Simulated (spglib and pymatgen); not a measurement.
**LuCd$_{3}$ in Cmcm**

Space group Cmcm (No. 63); a = 7.150 Å, b = 10.516 Å, c = 4.774 Å, α = 90.00°, β = 90.00°, γ = 90.00°

```csv
atom,site,symmetry,x,y,z
Lu,4c,m2m,0.0000,0.3715,0.2500
Cd,4c,m2m,0.0000,0.1789,0.7500
Cd,8g,..m,0.2140,0.0972,0.2500
```

In the conventional cell, repeated periodically, the Lu atom at (0.0000, 0.3715, 0.2500) of the first cell is removed; no atom relaxes.

Problem. Which space group has the crystal after this change?

Solution. Orthorhombic, point group mm2 (order 4, from 8), Pearson symbol oP15. Sites in one of the equivalent settings:

Space group Pmm2 (No. 25); a = 4.774 Å, b = 7.150 Å, c = 10.516 Å, α = β = γ = 90.00°

| atom | site | symmetry | x | y | z |
|---|---|---|---|---|---|
| Lu | 1b | mm2 | 0.0000 | 0.5000 | 0.8715 |
| Lu | 1d | mm2 | 0.5000 | 0.5000 | 0.1285 |
| Cd | 1b | mm2 | 0.0000 | 0.5000 | 0.3211 |
| Cd | 1d | mm2 | 0.5000 | 0.5000 | 0.6789 |
| Cd | 2g | m.. | 0.0000 | 0.2140 | 0.0972 |
| Cd | 2h | m.. | 0.5000 | 0.2140 | 0.9028 |
| Lu | 1c | mm2 | 0.5000 | 0.0000 | 0.6285 |
| Cd | 1a | mm2 | 0.0000 | 0.0000 | 0.8211 |
| Cd | 1c | mm2 | 0.5000 | 0.0000 | 0.1789 |
| Cd | 2g | m.. | 0.0000 | 0.2860 | 0.5972 |
| Cd | 2h | m.. | 0.5000 | 0.2860 | 0.4028 |

Structure: Materials Project mp-11306, relaxed with DFT. (spglib and pymatgen; tolerance 0.01 Å.)
